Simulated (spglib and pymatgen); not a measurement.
A powder of SmZnPO is trigonal.

Simulated powder pattern, Co Kα, λ = 1.79026 Å (kinematic, ideal powder, no thermal factors, no anomalous dispersion; the 18 strongest lines at most, above 1 %, up to 2θ = 90°):

```json
[
 {"2θ (°)": "9.98", "I/Imax (%)": "18"},
 {"2θ (°)": "30.24", "I/Imax (%)": "15"},
 {"2θ (°)": "30.42", "I/Imax (%)": "22"},
 {"2θ (°)": "30.98", "I/Imax (%)": "14"},
 {"2θ (°)": "33.16", "I/Imax (%)": "100"},
 {"2θ (°)": "34.71", "I/Imax (%)": "77"},
 {"2θ (°)": "38.58", "I/Imax (%)": "31"},
 {"2θ (°)": "40.70", "I/Imax (%)": "33"},
 {"2θ (°)": "40.84", "I/Imax (%)": "18"},
 {"2θ (°)": "45.89", "I/Imax (%)": "41"},
 {"2θ (°)": "53.70", "I/Imax (%)": "73"},
 {"2θ (°)": "62.87", "I/Imax (%)": "13"},
 {"2θ (°)": "64.28", "I/Imax (%)": "23"},
 {"2θ (°)": "64.58", "I/Imax (%)": "15"},
 {"2θ (°)": "65.54", "I/Imax (%)": "14"},
 {"2θ (°)": "69.50", "I/Imax (%)": "41"},
 {"2θ (°)": "88.78", "I/Imax (%)": "14"},
 {"2θ (°)": "89.65", "I/Imax (%)": "12"}
]
```

Task: Index the lines and give the lattice centring and cell parameters.

Result: Centring R, a = b = 3.964 Å, c = 30.885 Å, α = β = 90.00°, γ = 120.00°. Lines: 9.98° (0003), 30.24° (0009), 30.42° (1 0 -1 1), 30.98° (0 1 -1 2), 33.16° (1 0 -1 4), 34.71° (0 1 -1 5), 38.58° (1 0 -1 7), 40.70° (0 0 0 12), 40.84° (0 1 -1 8), 45.89° (1 0 -1 10), 53.70° (1 1 -2 0), 62.87° (1 1 -2 9), 64.28° (1 0 -1 16), 64.58° (0 2 -2 4), 65.54° (2 0 -2 5), 69.50° (1 1 -2 12), 88.78° (2 1 -3 4), 89.65° (1 2 -3 5). The structure behind the pattern has space group R-3m, hexagonal axes (No. 166); the lines alone need not fix it.

The structure is the DFT-relaxed one (GGA, GGA+U or r2SCAN) of Materials Project entry mp-550820. Analysis: spglib and pymatgen, 0.01 Å.
